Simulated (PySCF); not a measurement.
Gas-phase reaction: 5 CH2F → C2F5 + C3H6 (cyclic) + 2 H2

Computed with PySCF and rigid-rotor harmonic-oscillator thermochemistry at 1 bar. † marks an energy on the PBE0/def2-TZVP geometry and frequencies; other levels use their own. 6-31G* has spherical d functions here. Open shells (unrestricted): CH2F (multiplicity 2), C2F5 (multiplicity 2); the rest are closed-shell singlets. B3LYP is the form with VWN-RPA correlation. CH2F, C2F5: computed as isolated molecules; such fragments, hydroxides, amides, oligomers or adducts are transient or little studied in the gas. The harmonic model lacks anharmonicity and excited electronic states, which grow with temperature; levels with a mode under 35 cm⁻¹ are left out. Internal rotation in C2F5 is treated as a harmonic vibration of one conformer, which makes the entropy rough.

ΔH° and ΔS° at 298 K: B3LYP/6-31G* -695 kJ, -336 J/K; B3LYP/def2-TZVP† -616 kJ, -342 J/K; BLYP/def2-TZVP† -600 kJ, -342 J/K.

**Question.** With the heat capacities included, give log10 K (1 bar) at 800, 1000, 1200, 1600, 2500 K from B3LYP/6-31G*, B3LYP/def2-TZVP†, BLYP/def2-TZVP†.

**Answer.** 
```tsv
T (K)	B3LYP/6-31G*	B3LYP/def2-TZVP†	BLYP/def2-TZVP†
800	28.2	22.6	21.6
1000	19.4	14.8	14.0
1200	13.5	9.6	8.9
1600	6.3	3.2	2.7
2500	-1.4	-3.5	-3.8
```
